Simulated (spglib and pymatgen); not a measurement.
Simulated powder pattern, Cu Kα1, λ = 1.54056 Å (kinematic, ideal powder, no thermal factors, no anomalous dispersion; the 14 strongest lines at most, above 1 %, up to 2θ = 90°):

```json
[
 {"2θ (°)": "8.72", "I/Imax (%)": "27"},
 {"2θ (°)": "26.38", "I/Imax (%)": "14"},
 {"2θ (°)": "26.53", "I/Imax (%)": "24"},
 {"2θ (°)": "28.91", "I/Imax (%)": "100"},
 {"2θ (°)": "30.25", "I/Imax (%)": "73"},
 {"2θ (°)": "33.59", "I/Imax (%)": "34"},
 {"2θ (°)": "35.42", "I/Imax (%)": "33"},
 {"2θ (°)": "35.54", "I/Imax (%)": "20"},
 {"2θ (°)": "39.88", "I/Imax (%)": "34"},
 {"2θ (°)": "42.23", "I/Imax (%)": "14"},
 {"2θ (°)": "46.53", "I/Imax (%)": "72"},
 {"2θ (°)": "55.47", "I/Imax (%)": "23"},
 {"2θ (°)": "55.71", "I/Imax (%)": "16"},
 {"2θ (°)": "59.81", "I/Imax (%)": "41"}
]
```

Question: Which structure gives this pattern?
(A) YZnPO, R-3m, hexagonal axes (No. 166), a = b = 3.9076 Å, c = 30.4913 Å, α = β = 90.00°, γ = 120.00°
(B) PrZnPO, R-3m, hexagonal axes (No. 166), a = b = 4.0247 Å, c = 31.4063 Å, α = β = 90.00°, γ = 120.00°
(C) NdZnPO, R-3m, hexagonal axes (No. 166), a = b = 4.0023 Å, c = 31.2229 Å, α = β = 90.00°, γ = 120.00°
(D) DyZnPO, R-3m, hexagonal axes (No. 166), a = b = 3.8999 Å, c = 30.3827 Å, α = β = 90.00°, γ = 120.00°

Answer: D, DyZnPO, R-3m, hexagonal axes (No. 166), a = b = 3.8999 Å, c = 30.3827 Å, α = β = 90.00°, γ = 120.00°

Other candidates: YZnPO, DFT-relaxed, Materials Project mp-12509; PrZnPO, DFT-relaxed, Materials Project mp-13206; NdZnPO, DFT-relaxed, Materials Project mp-9518.

Coordinates from mp-549728 of the Materials Project (computed, not measured). By spglib and pymatgen, symprec 0.01 Å.
